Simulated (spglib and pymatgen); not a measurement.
Space group P3m1 (No. 156); a = 5.8519 Å, b = 5.8519 Å, c = 7.1908 Å, α = 90.00°, β = 90.00°, γ = 120.00°

| atom | site | symmetry | x | y | z |
|---|---|---|---|---|---|
| Ba | 1b | 3m. | 0.3333 | 0.6667 | 0.0004 |
| Ba | 1c | 3m. | 0.6667 | 0.3333 | 0.6648 |
| Ba | 1a | 3m. | 0.0000 | 0.0000 | 0.3347 |
| Mg | 1b | 3m. | 0.3333 | 0.6667 | 0.4985 |
| Ta | 1c | 3m. | 0.6667 | 0.3333 | 0.1765 |
| Nb | 1a | 3m. | 0.0000 | 0.0000 | 0.8222 |
| O | 3d | .m. | 0.5049 | 0.0098 | 0.3244 |
| O | 3d | .m. | 0.1624 | 0.3247 | 0.6754 |
| O | 3d | .m. | 0.3356 | 0.1678 | 0.0011 |

Task: List the spots of the zero-order Laue zone for the beam along [101].

Result: one of each Friedel pair, out to 0.74 1/Å (kinematic intensities, thin crystal, no double diffraction; above 0.5 % of the strongest):

```tsv
hkl	g (1/Å)	d (Å)	I (%)
010	0.197	5.068	2.3
1 0 -1	0.241	4.142	3.0
1 -1 -1	0.241	4.142	2.0
1 1 -1	0.369	2.710	0.8
1 -2 -1	0.369	2.710	0.8
020	0.395	2.534	1.1
2 -1 -2	0.441	2.269	1.4
2 -2 -2	0.483	2.071	100
1 -3 -1	0.540	1.851	0.8
2 1 -2	0.592	1.691	26
2 -3 -2	0.592	1.691	0.6
030	0.592	1.689	26
3 -2 -3	0.668	1.496	1.4
1 3 -1	0.725	1.379	0.7
2 2 -2	0.738	1.355	0.8
2 -4 -2	0.738	1.355	0.8
```

The structure is the DFT-relaxed one (GGA, GGA+U or r2SCAN) of Materials Project entry mp-1228058. Analysis: spglib and pymatgen, 0.01 Å.
